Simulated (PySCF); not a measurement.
Gas-phase reaction: AlCl3 + 2 H = AlH2Cl + 2 Cl

Energies from PySCF (xtb for GFN2), thermal terms from the rigid-rotor harmonic-oscillator model, ideal gas at 1 bar. † marks an energy on the PBE0/def2-TZVP geometry and frequencies; other levels use their own. CCSD(T) freezes the core. Open shells (unrestricted): H (multiplicity 2), Cl (multiplicity 2, electronic degeneracy 6); the rest are closed-shell singlets. GFN2 has no spin-polarisation term. Spin-orbit splitting is ignored; it lowers the true energy and changes the entropy of Cl. AlH2Cl: computed as isolated molecules; such fragments, hydroxides, amides, oligomers or adducts are transient or little studied in the gas. CCSD(T) isn't extrapolated to the basis-set limit; its ΔH°(298 K) is 243.6 kJ in def2-SVP and 261.1 kJ in def2-TZVPP. The harmonic model lacks anharmonicity and excited electronic states, which grow with temperature; levels with a mode under 35 cm⁻¹ are left out.

```csv
level,"ΔE electronic, kJ","ΔH°(298 K), kJ","ΔS°(298 K), J/K","ΔG°(2000 K), kJ"
BLYP/def2-TZVP†,218,239,47,175
CCSD(T)/def2-SVP†,223,244,47,180
GFN2-xTB,96,115,44,57
r2SCAN/def2-TZVP†,279,299,47,235
LDA/def2-TZVP†,323,343,47,280
ωB97X-V/def2-TZVP†,259,280,47,216
```
ΔH° is lowest at GFN2-xTB and highest at LDA/def2-TZVP†. No reference value is set beside these.
